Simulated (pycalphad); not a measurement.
Computed with pycalphad from the COST 507 light-alloy database (1999), at 1 atm. No gas phase is included, though pure Al would boil below 3050 K. The data set is of 1999 and partly superseded. Kinetics are ignored, which matters at the lower temperatures.

## W-23.9Al (at.%): equilibrium cooling sequence

```csv
T (K),phases above,phases below
1925.6,bcc + liquid,AL2W + bcc
1602.6,AL2W + bcc,AL7W3 + bcc
1580.0,AL7W3 + bcc,AL77W23 + bcc
1571.0,AL77W23 + bcc,AL4W + bcc
```

Changes were sought between steps of 100 K, so a narrower field can be missed. At the top of the range, 3050 K, the alloy is not yet fully liquid: it holds bcc + liquid.

Database names, with the compositions (at.%) that they take in these runs: AL2W: Al 67 W 33; AL4W: Al 80 W 20.
